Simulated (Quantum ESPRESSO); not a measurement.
# Input and output of a self-consistent single point for BaTiO3 (Pm-3m, 5 atoms in the cell) (Quantum ESPRESSO)

Method of the run: PBE, PseudoDojo standard norm-conserving (PBE) pseudopotentials (plane waves; Quantum ESPRESSO).

Input:

```fortran
&CONTROL
   calculation = 'scf',
   outdir = './out',
   pseudo_dir = './',
   verbosity = 'high',
   tprnfor = .true.,
   tstress = .true.,
/
&SYSTEM
   ibrav = 0,
   nat = 5,
   ntyp = 3,
   ecutwfc = 85,
   occupations = 'fixed',
   nbnd = 24,
/
&ELECTRONS
   conv_thr = 1.0d-10,
   mixing_beta = 0.5,
/
ATOMIC_SPECIES
Ba   137.3270  Ba.upf
Ti    47.8670  Ti.upf
O     15.9990  O.upf
ATOMIC_POSITIONS {crystal}
Ba    0.50000000    0.50000000    0.50000000
Ti    0.00000000    0.00000000    0.00000000
O     0.50000000    0.00000000    0.00000000
O     0.00000000    0.50000000    0.00000000
O     0.00000000    0.00000000    0.50000000
K_POINTS {automatic}
4 4 4  0 0 0
CELL_PARAMETERS {angstrom}
   4.06939800     0.00000000     0.00000000
   0.00000000     4.06939800     0.00000000
   0.00000000     0.00000000     4.06939800
```

The program printed (abridged):

```
     Message from routine setup:
     using ibrav=0 with symmetry is DISCOURAGED, use correct ibrav instead
     G-vector sticks info
     --------------------
     sticks:   dense  smooth     PW     G-vecs:    dense   smooth      PW
     Sum        1605    1605    465                48297    48297    7497

     bravais-lattice index     =            0
     lattice parameter (alat)  =       7.6900  a.u.
     unit-cell volume          =     454.7651 (a.u.)^3
     number of atoms/cell      =            5
     number of atomic types    =            3
     number of electrons       =        40.00
     number of Kohn-Sham states=           24
     kinetic-energy cutoff     =      85.0000  Ry
     charge density cutoff     =     340.0000  Ry
     scf convergence threshold =      1.0E-10
     mixing beta               =       0.5000
     number of iterations used =            8  plain     mixing
     Exchange-correlation= PBE
                           (   1   4   3   4   0   0   0)

     crystal axes: (cart. coord. in units of alat)
               a(1) = (   1.000000   0.000000   0.000000 )
               a(2) = (   0.000000   1.000000   0.000000 )
               a(3) = (   0.000000   0.000000   1.000000 )

     reciprocal axes: (cart. coord. in units 2 pi/alat)
               b(1) = (  1.000000  0.000000  0.000000 )
               b(2) = (  0.000000  1.000000  0.000000 )
               b(3) = (  0.000000  0.000000  1.000000 )

     ./Ba.upf
     Pseudo is Norm-conserving + core correction, Zval = 10.0
     Using radial grid of 1950 points,  8 beta functions with:

     ./Ti.upf
     Pseudo is Norm-conserving + core correction, Zval = 12.0
     Using radial grid of 1586 points,  6 beta functions with:

     ./O.upf
     Pseudo is Norm-conserving + core correction, Zval =  6.0
     Using radial grid of  936 points,  5 beta functions with:

     atomic species   valence    mass     pseudopotential
     Ba               10.00   137.32700     Ba( 1.00)
     Ti               12.00    47.86700     Ti( 1.00)
     O                 6.00    15.99900     O ( 1.00)

     48 Sym. Ops., with inversion, found

   Cartesian axes

     site n.     atom                  positions (alat units)
         1        Ba     tau(   1) = (   0.5000000   0.5000000   0.5000000  )
         2        Ti     tau(   2) = (   0.0000000   0.0000000   0.0000000  )
         3        O      tau(   3) = (   0.5000000   0.0000000   0.0000000  )
         4        O      tau(   4) = (   0.0000000   0.5000000   0.0000000  )
         5        O      tau(   5) = (   0.0000000   0.0000000   0.5000000  )

   Crystallographic axes

     site n.     atom                  positions (cryst. coord.)
         1        Ba     tau(   1) = (  0.5000000  0.5000000  0.5000000  )
         2        Ti     tau(   2) = (  0.0000000  0.0000000  0.0000000  )
         3        O      tau(   3) = (  0.5000000  0.0000000  0.0000000  )
         4        O      tau(   4) = (  0.0000000  0.5000000  0.0000000  )
         5        O      tau(   5) = (  0.0000000  0.0000000  0.5000000  )

     number of k points=    10
                       cart. coord. in units 2pi/alat
        k(    1) = (   0.0000000   0.0000000   0.0000000), wk =   0.0312500
        k(    2) = (   0.0000000   0.0000000   0.2500000), wk =   0.1875000
        k(    3) = (   0.0000000   0.0000000  -0.5000000), wk =   0.0937500
   [... 7 lines left out ...]

     Dense  grid:    48297 G-vectors     FFT dimensions: (  45,  45,  45)

     Initial potential from superposition of free atoms

     starting charge      39.9818, renormalised to      40.0000

     Self-consistent Calculation

     iteration #  1     ecut=    85.00 Ry     beta= 0.50
     Davidson diagonalization with overlap

---- Real-time Memory Report at c_bands before calling an iterative solver
            92 MiB given to the printing process from OS
            58 MiB allocation reported by mallinfo(arena+hblkhd)
------------------
     ethr =  1.00E-02,  avg # of iterations =  2.0

     total energy              =    -273.73408849 Ry
     estimated scf accuracy    <       2.01855496 Ry

     iteration #  2     ecut=    85.00 Ry     beta= 0.50
     Davidson diagonalization with overlap

---- Real-time Memory Report at c_bands before calling an iterative solver
           104 MiB given to the printing process from OS
            73 MiB allocation reported by mallinfo(arena+hblkhd)
------------------
     ethr =  5.05E-03,  avg # of iterations =  4.7

     total energy              =    -272.67266692 Ry
     estimated scf accuracy    <      10.72543653 Ry

     iteration #  3     ecut=    85.00 Ry     beta= 0.50
     Davidson diagonalization with overlap

---- Real-time Memory Report at c_bands before calling an iterative solver
           105 MiB given to the printing process from OS
            74 MiB allocation reported by mallinfo(arena+hblkhd)
------------------
     ethr =  5.05E-03,  avg # of iterations =  4.6

     total energy              =    -274.63098632 Ry
     estimated scf accuracy    <       0.45264482 Ry

   [... 9 blocks of this kind left out ...]

     iteration # 13     ecut=    85.00 Ry     beta= 0.50
     Davidson diagonalization with overlap

---- Real-time Memory Report at c_bands before calling an iterative solver
           113 MiB given to the printing process from OS
            85 MiB allocation reported by mallinfo(arena+hblkhd)
------------------
     ethr =  1.22E-11,  avg # of iterations =  4.5

     total energy              =    -274.59084030 Ry
     estimated scf accuracy    <          1.0E-09 Ry

     iteration # 14     ecut=    85.00 Ry     beta= 0.50
     Davidson diagonalization with overlap

---- Real-time Memory Report at c_bands before calling an iterative solver
           113 MiB given to the printing process from OS
            85 MiB allocation reported by mallinfo(arena+hblkhd)
------------------
     ethr =  2.51E-12,  avg # of iterations =  2.8

     End of self-consistent calculation

          k = 0.0000 0.0000 0.0000 (  6031 PWs)   bands (ev):

   -47.1356 -23.3370 -23.3370 -23.3370 -15.1265  -7.0205  -6.3443  -6.3443
    -0.2900  -0.2900  -0.2900   7.3765   7.3765   7.3765   8.6391   8.6391
     8.6391   9.5053   9.5053   9.5053  11.3679  11.3679  11.3679  13.3125

     occupation numbers
     1.0000   1.0000   1.0000   1.0000   1.0000   1.0000   1.0000   1.0000
     1.0000   1.0000   1.0000   1.0000   1.0000   1.0000   1.0000   1.0000
     1.0000   1.0000   1.0000   1.0000   0.0000   0.0000   0.0000   0.0000

          k = 0.0000 0.0000 0.2500 (  6023 PWs)   bands (ev):

   -47.1353 -23.3570 -23.3363 -23.3363 -15.0814  -7.0582  -6.3302  -6.2788
    -0.2204  -0.2204  -0.1234   6.5854   7.2435   7.2435   8.1783   8.1783
     8.2654   8.4816   9.2031   9.2031  11.4235  12.2426  12.2426  13.3145

     occupation numbers
     1.0000   1.0000   1.0000   1.0000   1.0000   1.0000   1.0000   1.0000
     1.0000   1.0000   1.0000   1.0000   1.0000   1.0000   1.0000   1.0000
     1.0000   1.0000   1.0000   1.0000   0.0000   0.0000   0.0000   0.0000

   [... 8 blocks of this kind left out ...]

     highest occupied, lowest unoccupied level (ev):     9.6667   11.3679

!    total energy              =    -274.59084030 Ry
     estimated scf accuracy    <          6.5E-12 Ry

     The total energy is the sum of the following terms:
     one-electron contribution =     -75.59624333 Ry
     hartree contribution      =      60.67709038 Ry
     xc contribution           =     -55.74987020 Ry
     ewald contribution        =    -203.92181716 Ry

     convergence has been achieved in  14 iterations

     Forces acting on atoms (cartesian axes, Ry/au):

     atom    1 type  1   force =     0.00000000    0.00000000    0.00000000
   [... zero for the other atoms too ...]

     Total force =     0.000000     Total SCF correction =     0.000000

          total   stress  (Ry/bohr**3)                   (kbar)     P=      -59.14
  -0.00040202   0.00000000   0.00000000          -59.14        0.00        0.00
   0.00000000  -0.00040202   0.00000000            0.00      -59.14        0.00
   0.00000000   0.00000000  -0.00040202            0.00        0.00      -59.14

   JOB DONE.
```

The run converged in 14 iterations.

The starting cell comes from a database of computed structures (which also holds hypothetical and non-ambient phases and stackings), without a prior relaxation at this level. Its lattice was rescaled by a random factor within 2.5 % of one. With a pressure of about -6 GPa the cell is away from its equilibrium volume at this level.
